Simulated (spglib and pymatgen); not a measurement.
Simulated powder pattern, Co Kα, λ = 1.79026 Å (kinematic, ideal powder, no thermal factors, no anomalous dispersion; the 14 strongest lines at most, above 1 %, up to 2θ = 90°):

```tsv
2θ (°)	I/Imax (%)
22.23	72
34.20	53
41.17	100
45.36	6.5
58.01	42
61.23	23
65.98	23
70.67	2.8
72.03	6.7
76.46	16
79.40	8.5
80.90	14
89.36	13
```

**Question.** Pick the candidate that matches the pattern.
A. CsHO, Cmc2₁ (No. 36), a = 4.3223 Å, b = 11.3827 Å, c = 4.5043 Å, α = β = γ = 90.00°
B. CdH2O2, P-3m1 (No. 164), a = b = 3.5155 Å, c = 4.6430 Å, α = β = 90.00°, γ = 120.00°
C. V2Cd2O7, C2/m (No. 12), a = 7.0632 Å, b = 9.0646 Å, c = 5.0067 Å, α = γ = 90.00°, β = 103.09°
D. CaCd3O4, Cmmm (No. 65), a = 6.6673 Å, b = 9.4678 Å, c = 3.3705 Å, α = β = γ = 90.00°

**Answer.** B, CdH2O2, P-3m1 (No. 164), a = b = 3.5155 Å, c = 4.6430 Å, α = β = 90.00°, γ = 120.00°

Other candidates: V2Cd2O7, DFT-relaxed, Materials Project mp-18740; CsHO, DFT-relaxed, Materials Project mp-625136; CaCd3O4, DFT-relaxed, Materials Project mp-760403.

Structure: Materials Project mp-625548, relaxed with DFT. Worked out with spglib and pymatgen to 0.01 Å.
